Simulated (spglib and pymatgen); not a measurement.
# Er₂InAu₂ structure problem

```yaml
crystal:
  lattice:
    - [7.83550, 0.00000, 0.00000]
    - [0.00000, 7.83550, 0.00000]
    - [0.00000, 0.00000, 3.69093]
  atoms:
    - { symbol: Er, position: [0.66958, 0.16958, 0.50000] }
    - { symbol: Er, position: [0.33042, 0.83042, 0.50000] }
    - { symbol: Er, position: [0.83042, 0.66958, 0.50000] }
    - { symbol: Er, position: [0.16958, 0.33042, 0.50000] }
    - { symbol: In, position: [0.50000, 0.50000, 0.00000] }
    - { symbol: In, position: [0.00000, 0.00000, 0.00000] }
    - { symbol: Au, position: [0.12881, 0.62881, 0.00000] }
    - { symbol: Au, position: [0.87119, 0.37119, 0.00000] }
    - { symbol: Au, position: [0.37119, 0.12881, 0.00000] }
    - { symbol: Au, position: [0.62881, 0.87119, 0.00000] }
```

Compute the reciprocal basis b1, b2, b3 (a_i·b_j = 2π δ_ij).

rows in 1/Å:
```
0.8019  0.0000  0.0000
0.0000  0.8019  0.0000
0.0000  0.0000  1.7023
```

Zone volume 1.095 Å⁻³.

Reduce the Γ-centred 6×6×12 Monkhorst–Pack mesh by symmetry and time reversal: how many points are left?

70 of 432.

The structure is the DFT-relaxed one (GGA, GGA+U or r2SCAN) of Materials Project entry mp-1079059. By spglib and pymatgen, symprec 0.01 Å.
